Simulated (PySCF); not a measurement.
Gas-phase reaction: 2 GaBr + 3 I₂ = 2 GaI₃ + Br₂

Energies from PySCF, thermal terms from the rigid-rotor harmonic-oscillator model, ideal gas at 1 bar. † marks an energy on the PBE0/def2-TZVP geometry and frequencies. CCSD(T) freezes the core. All species are closed-shell singlets. I: scalar-relativistic def2 core potential, no spin-orbit coupling. Br, Ga: all electrons, no relativistic terms. CCSD(T) isn't extrapolated to the basis-set limit.

r2SCAN/def2-TZVP† gives ΔH°(298 K) = -423 kJ.

Question: What do PBE0/def2-SVP†, M06-2X/def2-TZVP†, CCSD(T)/def2-SVP† give?

Answer: PBE0/def2-SVP†: -424 kJ; M06-2X/def2-TZVP†: -428 kJ; CCSD(T)/def2-SVP†: -445 kJ. For scale, ΔH°(298 K) is -423 kJ at this level, -382 kJ at ωB97M-V/def2-TZVP†, and runs from -502 to -268 kJ over the 18 levels computed.
